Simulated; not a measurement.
## 2H-TaOSe bilayer (2H stacking) in a perpendicular field

Aim: how the 2H-TaOSe bilayer (2H stacking) screens a field along its normal, and what the field does to its bands. A positive field points along +c.

Main program and level: unnamed code; plane-wave DFT, PBE-D3(BJ), built-in PAW (set soft_1); PAW set soft_1, in the first sound run; inputs show where later runs differ.

### 1. The starting structure

The cell holds 6 atoms: 2 Se, 2 Ta and 2 O. Its edges and angles: a = 3.247 Å, b = 3.247 Å, c = 49.765 Å, α = 90.0°, β = 90.0°, γ = 120.0°. Regions: layer 1: 2H-TaOSe, 3 atoms (1 Se, 1 Ta and 1 O); layer 2: 2H-TaOSe, 3 atoms (1 Se, 1 Ta and 1 O). Vacuum lies along c.

### 2. Relaxing the slab

The starting cell is a guess, so the in-plane lattice and the atoms are relaxed first, with the slab cut off from its images along the normal.

input.yaml reads:

```yaml
crystal:
  lattice:
    - [3.24706, 0.0, 0.0]
    - [-1.62353, 2.8120364476, 0.0]
    - [0.0, 0.0, 49.7645723048]
  atoms:
    - { symbol: Se, position: [0.3333333333, 0.6666666667, 0.405911255] }
    - { symbol: Ta, position: [0.0, 0.0, 0.4463410732] }
    - { symbol: O, position: [0.3333333333, 0.6666666667, 0.4698580751] }
    - { symbol: Se, position: [0.0, 0.0, 0.5301419249] }
    - { symbol: Ta, position: [0.3333333333, 0.6666666667, 0.5705717431] }
    - { symbol: O, position: [0.0, 0.0, 0.594088745] }
  periodic: [true, true, false]
kpoints:
  mp_grid: { grid: [12, 12, 1] }
hamiltonian:
  xc: pbe
  dispersion: d3bj
  pseudopotentials: { kind: paw, paw: { folder: soft_1 } }
scf:
  occupations: { method: fermi_dirac, width: 0.05 }
  convergence: { dr2_threshold: 1.0e-09 }
relax:
  f_tol: 0.004
  max_steps: 90
  cell: {}
output:
  write_potential: true
  write_density: true
  volumetric_format: npy
```

Started as:

```console
$ dft run input.yaml --threads 4 --pin off --max-ram 6144MiB --backend cpu --events-out ev --progress --plain --runs-dir out
```

Numbers of over 12 decimals in the logs are rounded to 6 here.

Log:

```text
Warning: relax.cell: scf.convergence.dr2_threshold = 1e-9 eV is looser than the 1.60005691663e-10 eV advised for a relaxation that steers and ends on the stress (1e-10 eV for each atom of the cell: 6, times the square of relax.cell.stress_2d_tol = 0.05 N/m over 19.4 Å (the atoms' height at the walk's start and 5 Å past either face), 2.582e-2 GPa, over a crystal's default 0.05). What an SCF threshold leaves in a stress goes as its square root, and in the free energy as the threshold itself, and one threshold admits the most on a small cell: [figures from the program's tests cut] Set scf.convergence.dr2_threshold to 1.60005691663e-10 eV or tighter. [rest of the remark cut]
Engine: dft, x86_64-unknown-linux-gnu
Pseudopotentials: kind: paw
Pseudopotential: Se, paw, valence charge 16, recommended cutoff 420 eV (normal), soft_1/Se.paw
Pseudopotential: Ta, paw, valence charge 13, recommended cutoff 420 eV (normal), soft_1/Ta.paw
Pseudopotential: O, paw, valence charge 6, recommended cutoff 420 eV (normal), soft_1/O.paw
Functional definition: PBE
  parameter kappa = 0.804
  parameter beta = 0.066725
  exchange = pbe_x(kappa = kappa, mu = beta*pi^2/3)
  correlation = pbe_c(beta = beta)
Crystal: 6 atoms, lattice volume = 454.393 Å³
Basis set: ecut = 420 eV, 9083 PW (Γ), exchange–correlation on 48×48×720 points (8 copies of the dense FFT grid, shifted against one another)
Bands: 42, of which v1, the nominal top of the filled ones, is band 35 counted from 1 (34 counted from 0)
Symmetry: 6 space group operations
Space group: P3m1 (ITA 156), of the structure as read, at distance tolerance 7.7e-5 Å
k-points: 19 of 144 (time reversal used)
Non-local potential: Se, projectors of the file, l = 0: 2, l = 1: 2, l = 2: 3, l = 3: 1
Non-local potential: Ta, projectors of the file, l = 0: 3, l = 1: 2, l = 2: 2, l = 3: 1
Non-local potential: O, projectors of the file, l = 0: 2, l = 1: 2, l = 2: 1
PAW form: soft (Blöchl's): semilocal exchange-correlation on the pseudo side does not see the compensation charge
PAW one-centre angular grid: Se, 590 points (default); XC on 64 Gauss nodes
PAW one-centre angular grid: Ta, 590 points (default); XC on 64 Gauss nodes
PAW one-centre angular grid: O, 110 points (default); XC on 64 Gauss nodes
Initial density: superposition of atomic densities (neutral atoms: chi_scale 0, normalization atom)
Initial wavefunctions: pseudopotential atomic-orbital guess
Functional: x = pbe(κ = 0.804, μ = 0.219515), c = pbe(β = 0.066725)
SCF iter   1: F=—  HF=-31947.414482 eV  |F-HF|=—  |Δ(HF+E_count)|=         —  Δρ=5.31e-2  dr2=1.68e1  ethr=3.10e-3  ⟨swp⟩=10.8  Hψ=4370  notcnv=0  defer=2
preconditioner: auto → LDOS  [metal: Δε(μ)=0.004 eV  Ē_g=8.205 eV  σ=0.050 eV  W_gap=0.02  n_scr=30 (ndim 8)  ℏωp=9.5 eV  f_vac=0.741  D(μ)=8.06/eV (n_scr^D=28)  β→1.0]
SCF iter   2: F=—  HF=-31943.953953 eV  |F-HF|=—  |Δ(HF+E_count)|=    3.46e0  Δρ=1.75e-2  dr2=2.41e0  ethr=3.10e-3  ⟨swp⟩=4.2  Hψ=1938  notcnv=0  defer=35
SCF iter   3: F=—  HF=-31943.995963 eV  |F-HF|=—  |Δ(HF+E_count)|=   4.20e-2  Δρ=1.28e-2  dr2=1.13e0  ethr=3.10e-3  ⟨swp⟩=3.6  Hψ=1709  notcnv=0  defer=35
SCF iter   4: F=—  HF=-31943.794624 eV  |F-HF|=—  |Δ(HF+E_count)|=   2.01e-1  Δρ=2.90e-3  dr2=1.40e-1  ethr=1.61e-3  ⟨swp⟩=3.4  Hψ=1411  notcnv=0  defer=35
SCF iter   5: F=—  HF=-31943.793125 eV  |F-HF|=—  |Δ(HF+E_count)|=   1.50e-3  Δρ=1.52e-3  dr2=2.92e-2  ethr=2.00e-4  ⟨swp⟩=3.2  Hψ=1503  notcnv=0  defer=34
SCF iter   6: F=—  HF=-31943.792399 eV  |F-HF|=—  |Δ(HF+E_count)|=   7.26e-4  Δρ=8.54e-4  dr2=1.01e-2  ethr=4.17e-5  ⟨swp⟩=3.2  Hψ=1537  notcnv=0  defer=34
SCF iter   7: F=—  HF=-31943.792517 eV  |F-HF|=—  |Δ(HF+E_count)|=   1.18e-4  Δρ=3.97e-4  dr2=1.82e-3  ethr=1.44e-5  ⟨swp⟩=2.8  Hψ=1030  notcnv=0  defer=34
SCF iter   8: F=—  HF=-31943.793139 eV  |F-HF|=—  |Δ(HF+E_count)|=   6.22e-4  Δρ=1.36e-4  dr2=1.17e-4  ethr=2.60e-6  ⟨swp⟩=2.5  Hψ=1120  notcnv=0  defer=34
SCF iter   9: F=—  HF=-31943.793233 eV  |F-HF|=—  |Δ(HF+E_count)|=   9.40e-5  Δρ=6.11e-5  dr2=9.05e-5  ethr=1.68e-7  ⟨swp⟩=3.2  Hψ=1473  notcnv=0  defer=34
SCF iter  10: F=—  HF=-31943.793246 eV  |F-HF|=—  |Δ(HF+E_count)|=   1.25e-5  Δρ=2.81e-5  dr2=3.21e-5  ethr=1.29e-7  ⟨swp⟩=1.6  Hψ=826  notcnv=0  defer=34
SCF iter  11: F=—  HF=-31943.793250 eV  |F-HF|=—  |Δ(HF+E_count)|=   3.99e-6  Δρ=1.16e-5  dr2=4.49e-6  ethr=4.58e-8  ⟨swp⟩=1.9  Hψ=968  notcnv=0  defer=34
SCF iter  12: F=—  HF=-31943.793130 eV  |F-HF|=—  |Δ(HF+E_count)|=   1.19e-4  Δρ=5.00e-6  dr2=5.22e-7  ethr=6.41e-9  ⟨swp⟩=2.3  Hψ=1158  notcnv=0  defer=34
SCF iter  13: F=—  HF=-31943.793130 eV  |F-HF|=—  |Δ(HF+E_count)|=   2.45e-7  Δρ=2.52e-6  dr2=3.85e-7  ethr=7.46e-10  ⟨swp⟩=2.7  Hψ=1211  notcnv=0  defer=34
SCF iter  14: F=—  HF=-31943.793130 eV  |F-HF|=—  |Δ(HF+E_count)|=   8.42e-8  Δρ=9.73e-7  dr2=1.55e-8  ethr=5.50e-10  ⟨swp⟩=1.6  Hψ=877  notcnv=0  defer=34
SCF iter  15: F=—  HF=-31943.793131 eV  |F-HF|=—  |Δ(HF+E_count)|=   3.97e-8  Δρ=4.51e-7  dr2=1.15e-9  ethr=2.21e-11  ⟨swp⟩=3.2  Hψ=1439  notcnv=0  defer=34
SCF iter  16: F=—  HF=-31943.793131 eV  |F-HF|=—  |Δ(HF+E_count)|=   2.82e-8  Δρ=2.12e-7  dr2=1.13e-9  ethr=1.43e-12  ⟨swp⟩=12.1  Hψ=6053  notcnv=0
SCF iter  17: F=-31943.793131 eV  HF=-31943.793131 eV  |F-HF|=5.47e-9  |Δ(HF+E_count)|=   1.23e-8  Δρ=8.01e-8  dr2=1.57e-10  ethr=1.43e-12  ⟨swp⟩=9.0  Hψ=5222  notcnv=0
SCF 1 converged in 17 iterations: F = -31943.793131 eV  dr2 = 1.57e-10
  greatest PAW one-centre occupation: 1.000 electrons in one spin orbital (limit 2), on the Se atom at site 3 (counted from 0), in its partial waves of l = 2
relax step   1: F+E_penalty+E_count = -31943.79313056 eV  Δ(F+E_penalty+E_count) = +0.000e0 eV  max|allowed force component| = 2.832e0 eV/Å  Δτ_max = 0.0000 Å  P = -15.425 N/m  Ω = 454.393 Å³  fix = [c, alpha, beta]  reactions: c -0.000 N/m  (17 SCF iters, accepted)
Crystal: 6 atoms, lattice volume = 447.023 Å³
Basis set: ecut = 420 eV, 8903 PW (Γ), exchange–correlation on 48×48×720 points (8 copies of the dense FFT grid, shifted against one another)
Initial density: handed on by an earlier stage of this run
Initial wavefunctions: those handed on with the density
iter 1 solved again at ethr=6.12e-4 eV; its pass at ethr=3.10e-3 eV (dr2=4.28e-1 eV) is discarded
SCF iter   1: F=—  HF=-31944.978759 eV  |F-HF|=—  |Δ(HF+E_count)|=         —  Δρ=8.76e-3  dr2=4.33e-1  ethr=6.12e-4  ⟨swp⟩=3.3  Hψ=5724  notcnv=0
preconditioner: auto → LDOS  [metal: Δε(μ)=0.017 eV  Ē_g=9.455 eV  σ=0.050 eV  W_gap=0.08  n_scr=30 (ndim 8)  ℏωp=10.2 eV  f_vac=0.754  D(μ)=8.36/eV (n_scr^D=28)  β→1.0]
[...]
SCF iter  13: F=—  HF=-31944.978051 eV  |F-HF|=—  |Δ(HF+E_count)|=   6.31e-8  Δρ=3.77e-7  dr2=2.24e-9  ethr=1.22e-11  ⟨swp⟩=2.9  Hψ=1354  notcnv=0  defer=4
SCF iter  14: F=—  HF=-31944.978051 eV  |F-HF|=—  |Δ(HF+E_count)|=   5.04e-9  Δρ=2.18e-7  dr2=1.04e-9  ethr=1.43e-12  ⟨swp⟩=12.4  Hψ=6125  notcnv=0
SCF iter  15: F=-31944.978052 eV  HF=-31944.978052 eV  |F-HF|=8.33e-9  |Δ(HF+E_count)|=   9.26e-9  Δρ=1.34e-7  dr2=6.06e-10  ethr=1.43e-12  ⟨swp⟩=10.1  Hψ=4991  notcnv=0
SCF 3 converged in 15 iterations: F = -31944.978052 eV  dr2 = 6.06e-10
relax step   3: F+E_penalty+E_count = -31944.97805151 eV  Δ(F+E_penalty+E_count) = -1.038e-1 eV  max|allowed force component| = 1.583e-1 eV/Å  Δτ_max = 0.1935 Å  P = +1.116 N/m  Ω = 435.731 Å³  energy of the carried Pulay correction = +4.148e-3 eV  fix = [c, alpha, beta]  reactions: c +0.000 N/m  (15 SCF iters, accepted)
[...]
relax step   4: F+E_penalty+E_count = -31944.97640959 eV  Δ(F+E_penalty+E_count) = +1.642e-3 eV  max|allowed force component| = 1.389e-1 eV/Å  Δτ_max = 0.1885 Å  P = -0.195 N/m  Ω = 440.600 Å³  energy of the carried Pulay correction = +3.049e-3 eV  fix = [c, alpha, beta]  (14 SCF iters, rejected (line search))
[...]
relax step   5: F+E_penalty+E_count = -31944.98684894 eV  Δ(F+E_penalty+E_count) = -8.797e-3 eV  max|allowed force component| = 3.628e-2 eV/Å  Δτ_max = 0.0676 Å  P = -0.052 N/m  Ω = 439.624 Å³  energy of the carried Pulay correction = +3.268e-3 eV  fix = [c, alpha, beta]  reactions: c -0.000 N/m  (14 SCF iters, accepted)
[...]
relax step   6: F+E_penalty+E_count = -31944.98747839 eV  Δ(F+E_penalty+E_count) = -6.294e-4 eV  max|allowed force component| = 1.165e-2 eV/Å  Δτ_max = 0.0185 Å  P = -0.012 N/m  Ω = 439.503 Å³  energy of the carried Pulay correction = +3.295e-3 eV  fix = [c, alpha, beta]  reactions: c -0.000 N/m  (12 SCF iters, accepted)
[...]
relax step   7: F+E_penalty+E_count = -31944.98753374 eV  Δ(F+E_penalty+E_count) = -5.535e-5 eV  max|allowed force component| = 3.220e-3 eV/Å  Δτ_max = 0.0071 Å  P = +0.002 N/m  Ω = 439.474 Å³  energy of the carried Pulay correction = +3.302e-3 eV  fix = [c, alpha, beta]  reactions: c +0.000 N/m  (11 SCF iters, accepted)
[...]
relax step   8: F+E_penalty+E_count = -31944.98476336 eV  Δ(F+E_penalty+E_count) = +2.770e-3 eV  max|allowed force component| = 3.288e-3 eV/Å  Δτ_max = 0.0000 Å  P = -0.058 N/m  Ω = 439.474 Å³  fix = [c, alpha, beta]  reactions: c -0.000 N/m  stress off target by 5.80e-2 N/m on what of the cell is left free  SCF on the basis re-selected at this cell (its energy is not comparable with the rows above)  (7 SCF iters)
[...]
relax step   9: F+E_penalty+E_count = -31944.98479915 eV  Δ(F+E_penalty+E_count) = -3.579e-5 eV  max|allowed force component| = 1.427e-3 eV/Å  Δτ_max = 0.0008 Å  P = -0.000 N/m  Ω = 439.343 Å³  energy of the carried Pulay correction = +3.023e-5 eV  fix = [c, alpha, beta]  reactions: c -0.000 N/m  (8 SCF iters, accepted)
iter 1 solved again at ethr=7.44e-8 eV; its pass at ethr=3.10e-3 eV (dr2=5.21e-5 eV) is discarded
SCF iter   1: F=—  HF=-31944.984900 eV  |F-HF|=—  |Δ(HF+E_count)|=         —  Δρ=8.16e-7  dr2=4.47e-9  ethr=7.44e-8  ⟨swp⟩=7.0  Hψ=8488  notcnv=0
eigensolver tolerance schedule: the retry pair's looser diagonalisation over-reported the residual by 11640.19 of it (diagonalisation noise at 0.39 of the residual, at the tolerance the schedule requests for it); recorded, not acted on — ethr = c·dr2/N_el stays at c = 1.0e-1
SCF iter   2: F=—  HF=-31944.984778 eV  |F-HF|=—  |Δ(HF+E_count)|=   1.22e-4  Δρ=7.94e-7  dr2=2.01e-9  ethr=6.39e-12  ⟨swp⟩=6.5  Hψ=3299  notcnv=0
SCF iter   3: F=-31944.984778 eV  HF=-31944.984778 eV  |F-HF|=3.16e-9  |Δ(HF+E_count)|=   6.11e-9  Δρ=3.24e-7  dr2=5.13e-10  ethr=1.43e-12  ⟨swp⟩=19.6  Hψ=7417  notcnv=0
SCF 10 converged in 3 iterations: F = -31944.984778 eV  dr2 = 5.13e-10
relax step  10: F+E_penalty+E_count = -31944.98477832 eV  Δ(F+E_penalty+E_count) = +2.083e-5 eV  max|allowed force component| = 1.424e-3 eV/Å  Δτ_max = 0.0000 Å  P = -0.001 N/m  Ω = 439.343 Å³  fix = [c, alpha, beta]  reactions: c -0.000 N/m  stress off target by 8.16e-4 N/m on what of the cell is left free  SCF on the basis re-selected at this cell (its energy is not comparable with the rows above)  (3 SCF iters)
basis re-selected at this cell: Δ(F+E_penalty+E_count) = +2.083e-5 eV, ΔP = -0.000 N/m vs the last step (what re-selecting the basis moved, of the pressure what is left beyond the Pulay correction that the steps carried, after the strain that the cell walked since its last selection, with what the two solves' SCF thresholds leave and, on support functions, any second-order correction that the steps lacked; it is no m [...]
SCF converged after 3 iterations
Free energy (F): -31944.984778 eV
Harris-Foulkes:  -31944.984778 eV  (|F-HF|=3.16e-9)
Internal energy: -31944.911419 eV  (E = F + TS)
E sigma→0 (E₀):  -31944.948099 eV
Entropy (-TS):   -0.073359 eV (-12.227 meV/atom)
Fermi energy:    -5.323186 eV
--- Per-component energies (eV) ---
  E_band       = -2238.409640
  E_kinetic    = 1343.566654
  E_local      = -453591.462687  (includes V_loc(G=0)·N_el)
  E_nonlocal   = -625.944590
  E_hartree    = 226066.871751
  E_xc         = -956.216863
  E_vxc        = -831.206478  (∫ρ·V_xc dr)
  E_paw        = -21193.669495  (= ΣΔE_a)
  E_vpaw       = -667.103673  (= ΣTr[D̂ρ^β])
  E_aug_tail   = 0.000980  (compensation charges beyond the density's cutoff)
  E_ewald      = 217013.647519
  E_disp       = -1.704688  (pairwise vdW)
  E_smearing   = -0.073359  (= −TS)
  E_closure    = 0.000000  (closes the sum)
  Σ components = -31944.984778   (vs F -31944.984778, Δ=0.00e0)
--- Forces (eV/Å), atoms counted from 1 ---
  atom   1  Se     0.00000000    -0.00000000     0.00064784
  atom   2  Ta     0.00000000    -0.00000000    -0.00142490
  atom   3  O      0.00000000    -0.00000000     0.00077674
  atom   4  Se    -0.00000000     0.00000000     0.00009144
  atom   5  Ta     0.00000000     0.00000000     0.00022764
  atom   6  O     -0.00000000     0.00000000    -0.00032592
  max |Σ_I F_I| component: 7.15e-6 eV/Å
--- 2D stress c σ (N/m, compression-positive) ---
       -0.000816       0.000000      -0.000000
        0.000000      -0.000816      -0.000000
       -0.000000      -0.000000      -0.000000
  P = ½ c Tr σ = -0.0008 N/m
--- Band table (eV; the first three rows and the last of 19) ---
  k-point 0: bands = [... 31 lower, -5.9217, -5.8851, -5.8851, -4.2064, -3.8700, -1.9952, -1.6860, -1.6860, ... 3 higher]
  k-point 1: bands = [... 31 lower, -6.2935, -6.0242, -5.9874, -4.2176, -4.0661, -2.1666, -2.0096, -1.9896, ... 3 higher]
  k-point 2: bands = [... 31 lower, -7.1622, -6.2379, -6.2045, -4.6428, -4.5636, -2.4931, -2.4057, -1.9315, ... 3 higher]
  k-point 18: bands = [... 31 lower, -9.0522, -7.4368, -7.4228, -5.3275, -5.3175, -2.9839, -2.9388, -1.5944, ... 3 higher]
  the weakly bound empty levels are not read free of the cell's end (no_gap_told)
--- Relaxed structure (8 steps of the walk, 7 accepted, 2 SCFs on fresh bases) ---
  F+E_penalty+E_count = -31944.98477832 eV   max|allowed force component| = 1.424e-3 eV/Å   (the final SCF, on the basis selected at the relaxed cell)
  cell:  # Å, volume = 439.3427 Å³
    - [3.192833, -2.006792358719113e-18, 0]
    - [-1.596417, 2.765075, 0]
    - [0, 0, 49.7645723048]
  atoms:
    - { symbol: Se, position: [0.333333, 0.666667, 0.414558] }
    - { symbol: Ta, position: [2.5817828381814003e-18, -2.7755575615628994e-17, 0.450893] }
    - { symbol: O, position: [0.333333, 0.666667, 0.471526] }
    - { symbol: Se, position: [-7.160386494368521e-19, -2.7755575615628827e-17, 0.528879] }
    - { symbol: Ta, position: [0.333333, 0.666667, 0.565178] }
    - { symbol: O, position: [-4.656487789835007e-18, -2.7755575615628824e-17, 0.585879] }
```

It took 5.2 min on 4 threads of AMD EPYC 7571, shared host; peak memory 1.1 GiB; 20 min of CPU time.

Relaxation path:

| step | energy less that of the first step (eV) | largest force component (eV/Å) | volume (Å³) |
| --- | --- | --- | --- |
| 1 | 0.0000 | 2.8317 | 454.39 |
| 2 | -1.0811 | 1.2062 | 447.02 |
| 3 | -1.1849 | 0.1583 | 435.73 |
| 4 | -1.1833 | 0.1389 | 440.60 |
| 5 | -1.1937 | 0.0363 | 439.62 |
| 6 | -1.1943 | 0.0116 | 439.50 |
| 7 | -1.1944 | 0.0032 | 439.47 |
| 8* | -1.1916 | 0.0033 | 439.47 |
| 9 | -1.1917 | 0.0014 | 439.34 |
| 10* | -1.1916 | 0.0014 | 439.34 |

Relaxation steps marked * repeat the geometry before them on a plane-wave basis chosen anew for their cell, so energy and pressure can jump there. Relaxation step 4 was tried and not accepted.

Forces are held to the 6 operations that the run works with; a distortion that breaks them can't arise in this run.

| cell as run | before | after | change |
| --- | --- | --- | --- |
| a (Å) | 3.247 | 3.193 | -1.7 % |
| b (Å) | 3.247 | 3.193 | -1.7 % |

The atoms that moved most (Å, along periodic axes as changes of fractional coordinates times the final cell, across vacuum about the mean position):

| atom | dx | dy | dz | length |
| --- | --- | --- | --- | --- |
| Se1 | 0.000 | 0.000 | 0.430 | 0.430 |
| O6 | 0.000 | 0.000 | -0.409 | 0.409 |
| Ta5 | 0.000 | 0.000 | -0.268 | 0.268 |
| Ta2 | 0.000 | 0.000 | 0.227 | 0.227 |
| O3 | 0.000 | 0.000 | 0.083 | 0.083 |
| Se4 | 0.000 | 0.000 | -0.063 | 0.063 |

The relaxed structure:

```xyz
6
Lattice="3.1928 0.0000 0.0000 -1.5964 2.7651 0.0000 0.0000 0.0000 49.7646" Properties=species:S:1:pos:R:3
Se    0.0000    1.8434   20.6303
Ta    0.0000    0.0000   22.4385
O     0.0000    1.8434   23.4653
Se    0.0000    0.0000   26.3195
Ta    0.0000    1.8434   28.1258
O     0.0000    0.0000   29.1560
```

This step gave:

```yaml
energy_at_zero_smearing: -31944.9481 eV
```

The lattice constant a goes from 3.247 to 3.193 Å.

[end of part 1 of 3]

[Logs are printed without paths, hosts, clocks, repeated set-up lines and the standing remarks that a program may print on its own settings, such as how far it seeks lower states.]

[Hosts, paths, dates, database ids (printed as entryN), source tags and the programs' standing remarks are cut or masked in the printed files.]

[Maps of the electrostatic potential energy from the program leave out the sawtooth potential of an applied field or a dipole correction, so their vacuum need not be flat; planar profiles and work functions include it.]
